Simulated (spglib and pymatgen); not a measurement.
```yaml
crystal:
  lattice:
    - [4.24872, 0.00000, 0.00000]
    - [-2.12436, 3.67950, 0.00000]
    - [0.00000, 0.00000, 7.24147]
  atoms:
    - { symbol: Tm, position: [0.00000, 0.00000, 0.50000] }
    - { symbol: Tm, position: [0.00000, 0.00000, 0.00000] }
    - { symbol: Te, position: [0.33333, 0.66667, 0.25000] }
    - { symbol: Te, position: [0.66667, 0.33333, 0.75000] }
```

Compute the reciprocal basis b1, b2, b3 (a_i·b_j = 2π δ_ij).

rows in 1/Å:
```
1.4788  0.8538  0.0000
0.0000  1.7076  0.0000
0.0000  0.0000  0.8677
```

Zone volume 2.191 Å⁻³.

How many irreducible k-points remain of a Γ-centred 12×12×6 mesh, with time reversal?

76 of 864.

Which high-symmetry points and path would a band plot use?

This is not unique; one that fits is the path of Hinuma et al. (seekpath, lattice type hP2): Γ–M, M–K, K–Γ, Γ–A, A–L, L–H, H–A, L–M, H–K.

| point | k1 | k2 | k3 |
|---|---|---|---|
| Γ | 0.0000 | 0.0000 | 0.0000 |
| M | 0.5000 | 0.0000 | 0.0000 |
| K | 0.3333 | 0.3333 | 0.0000 |
| A | 0.0000 | 0.0000 | 0.5000 |
| L | 0.5000 | 0.0000 | 0.5000 |
| H | 0.3333 | 0.3333 | 0.5000 |

Structure: Materials Project mp-1094027, relaxed with DFT. (spglib and pymatgen; tolerance 0.01 Å.)
